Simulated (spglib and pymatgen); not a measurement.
## W(S₄Cl₃)₂ in P-1

Space group P-1 (No. 2); a = 8.0794 Å, b = 8.0800 Å, c = 12.9854 Å, α = 100.51°, β = 96.97°, γ = 90.15°

```csv
atom,site,symmetry,x,y,z
W,2i,1,0.7759,0.2877,0.1081
S,2i,1,0.2442,0.5594,0.3402
S,2i,1,0.0915,0.7275,0.4179
S,2i,1,0.0298,0.9113,0.3310
S,2i,1,0.1851,0.1169,0.3868
S,2i,1,0.3757,0.1092,0.2950
S,2i,1,0.5800,0.0100,0.3683
S,2i,1,0.4111,0.2403,0.6957
S,2i,1,0.5127,0.3777,0.5999
Cl,2i,1,0.2562,0.7560,0.0724
Cl,2i,1,0.8101,0.3353,0.2894
Cl,2i,1,0.1365,0.4399,0.8869
Cl,2i,1,0.5047,0.3726,0.1084
Cl,2i,1,0.6881,0.0154,0.1035
Cl,2i,1,0.0465,0.2003,0.1082
```

Problem. List all atoms of the conventional cell.

Solution. 30 atoms, in fractional coordinates:

```json
[
 {"atom": "W", "x": "0.2241", "y": "0.7123", "z": "0.8919"},
 {"atom": "W", "x": "0.7759", "y": "0.2877", "z": "0.1081"},
 {"atom": "S", "x": "0.2442", "y": "0.5594", "z": "0.3402"},
 {"atom": "S", "x": "0.7558", "y": "0.4406", "z": "0.6598"},
 {"atom": "S", "x": "0.0915", "y": "0.7275", "z": "0.4179"},
 {"atom": "S", "x": "0.9085", "y": "0.2725", "z": "0.5821"},
 {"atom": "S", "x": "0.0298", "y": "0.9113", "z": "0.3310"},
 {"atom": "S", "x": "0.9702", "y": "0.0887", "z": "0.6690"},
 {"atom": "S", "x": "0.1851", "y": "0.1169", "z": "0.3868"},
 {"atom": "S", "x": "0.8149", "y": "0.8831", "z": "0.6132"},
 {"atom": "S", "x": "0.3757", "y": "0.1092", "z": "0.2950"},
 {"atom": "S", "x": "0.6243", "y": "0.8908", "z": "0.7050"},
 {"atom": "S", "x": "0.4200", "y": "0.9900", "z": "0.6317"},
 {"atom": "S", "x": "0.5800", "y": "0.0100", "z": "0.3683"},
 {"atom": "S", "x": "0.4111", "y": "0.2403", "z": "0.6957"},
 {"atom": "S", "x": "0.5889", "y": "0.7597", "z": "0.3043"},
 {"atom": "S", "x": "0.4873", "y": "0.6223", "z": "0.4001"},
 {"atom": "S", "x": "0.5127", "y": "0.3777", "z": "0.5999"},
 {"atom": "Cl", "x": "0.2562", "y": "0.7560", "z": "0.0724"},
 {"atom": "Cl", "x": "0.7438", "y": "0.2440", "z": "0.9276"},
 {"atom": "Cl", "x": "0.1899", "y": "0.6647", "z": "0.7106"},
 {"atom": "Cl", "x": "0.8101", "y": "0.3353", "z": "0.2894"},
 {"atom": "Cl", "x": "0.1365", "y": "0.4399", "z": "0.8869"},
 {"atom": "Cl", "x": "0.8635", "y": "0.5601", "z": "0.1131"},
 {"atom": "Cl", "x": "0.4953", "y": "0.6274", "z": "0.8916"},
 {"atom": "Cl", "x": "0.5047", "y": "0.3726", "z": "0.1084"},
 {"atom": "Cl", "x": "0.3119", "y": "0.9846", "z": "0.8965"},
 {"atom": "Cl", "x": "0.6881", "y": "0.0154", "z": "0.1035"},
 {"atom": "Cl", "x": "0.0465", "y": "0.2003", "z": "0.1082"},
 {"atom": "Cl", "x": "0.9535", "y": "0.7997", "z": "0.8918"}
]
```

Coordinates from mp-28575 of the Materials Project (computed, not measured). Worked out with spglib and pymatgen to 0.01 Å.
